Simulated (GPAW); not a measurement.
GPAW run on AgCl (I4mm, 2 atoms in the cell): self-consistent single point.

Method: PBE, GPAW PAW datasets PBE (gpaw-data 1.0.1) (plane waves; GPAW 25.7.0).

```
AgCl
1.0
    0.00000     2.76112     2.76112
    2.76112     0.00000     2.76112
    2.76112     2.76112     0.00000
Ag Cl
1 1
Direct
  0.00905   0.00905   0.99095
  0.50000   0.50000   0.50000
```

Reference input (self-consistent single point, DFT PBE, plane waves, GPAW PAW datasets PBE (gpaw-data 1.0.1)): mode = pw; ecut = 600 eV; xc = PBE; kpts = 5 5 5; mesh shift (steps) = 0 0 0; occupations.name = fermi-dirac; occupations.width = 0.02 eV; nbands = -4; convergence.forces = 0.001 eV/Å; convergence.bands = -2; symmetry.symmorphic = false; symmetry.tolerance = 0.0005. This run's input differs from it in these lines:

```diff
@@ -14,3 +14,3 @@
             xc='PBE',
-            kpts=(5, 5, 5),
+            kpts=(11, 11, 11),
             occupations=FermiDirac(0.02),
```

Output, abridged:

```
     iter     time        total  log10-change:
                         energy   eigst   dens  force
iter:   1 --:--:--    -5.632086   +0.47
iter:   2 --:--:--    -5.612634   -0.60  -1.54
iter:   3 --:--:--    -5.492476   -1.54  -1.57
iter:   4 --:--:--    -5.494464   -2.62  -1.88
iter:   5 --:--:--    -5.501204c  -2.76  -1.88
iter:   6 --:--:--    -5.490254c  -3.40  -2.51
iter:   7 --:--:--    -5.488452   -3.33  -2.65
iter:   8 --:--:--    -5.488377c  -4.08  -3.15
iter:   9 --:--:--    -5.489201c  -3.89  -3.38
iter:  10 --:--:--    -5.488377c  -4.02  -3.09
iter:  11 --:--:--    -5.488378c  -4.69  -4.44c
iter:  12 --:--:--    -5.488379c  -4.48  -4.56c
iter:  13 --:--:--    -5.488378c  -4.52  -4.49c
iter:  14 --:--:--    -5.488378c  -4.38  -4.64c
iter:  15 --:--:--    -5.488378c  -4.12  -4.66c
   [... 56 lines left out ...]
iter:  72 --:--:--    -5.488378c  -6.51  -13.04c
iter:  73 --:--:--    -5.488378c  -6.75  -13.65c
iter:  74 --:--:--    -5.488378c  -6.93  -13.68c
iter:  75 --:--:--    -5.488378c  -7.26  -13.68c
iter:  76 --:--:--    -5.488378c  -7.56c -13.81c
iter:  77 --:--:--    -5.488378c  -7.68c -13.87c -11.52c
Converged after 77 iterations.

Dipole moment: (-0.000000, -0.000000, -0.860271) |e|*Ang

Energy contributions relative to reference atoms: (reference = -157152.775749)

Kinetic:        +12.113880
Potential:      -11.488816
External:        +0.000000
XC:              -6.169663
Entropy (-ST):   -0.000000
Local:           +0.056221
SIC:             +0.000000
--------------------------
Free energy:     -5.488378
Extrapolated:    -5.488378

Showing only first 2 kpts
 Kpt  Band  Eigenvalues  Occupancy
  0    10      1.87564    2.00000
  0    11      1.97212    2.00000
  0    12      5.08985    0.00000
  0    13     14.88224    0.00000

  1    10      2.10503    2.00000
  1    11      2.49674    2.00000
  1    12      5.65929    0.00000
  1    13     14.23607    0.00000

Fermi level: 4.67710

Gap: 0.920 eV
Transition (v -> c):
   [... lines left out ...]
Direct/indirect transitions are different
Direct gap: 3.093 eV
Transition at: (s=0, k=3, n=11, [0.09, 0.09, 0.09])
Energy (eV): -5.488378

Forces in eV/Ang:
  0 Ag    0.00000    0.00000   -0.06521
  1 Cl    0.00000    0.00000    0.06520

Stress tensor:
    -0.014581     0.000000    -0.000000
     0.000000    -0.014581    -0.000000
    -0.000000    -0.000000    -0.015378
Stress (GPa, Voigt): [-2.3361 -2.3361 -2.4639 -0.     -0.      0.    ]
```

The run converged in 77 iterations. GPAW prints stress with tension positive. Against the reference run the free energy falls by 1.2 meV/atom, the pressure moves little (2.41 to 2.38 GPa), the largest force moves little (0.068 to 0.065 eV/Å) and the gap on the mesh goes from 1.036 to 0.920 eV.

The starting cell has typed, rounded lattice constants, without a prior relaxation at this level. Its lattice was rescaled by up to half a per cent. One atom was moved a little off its site on purpose.

Cost on one core of a shared machine: roughly 7 min.
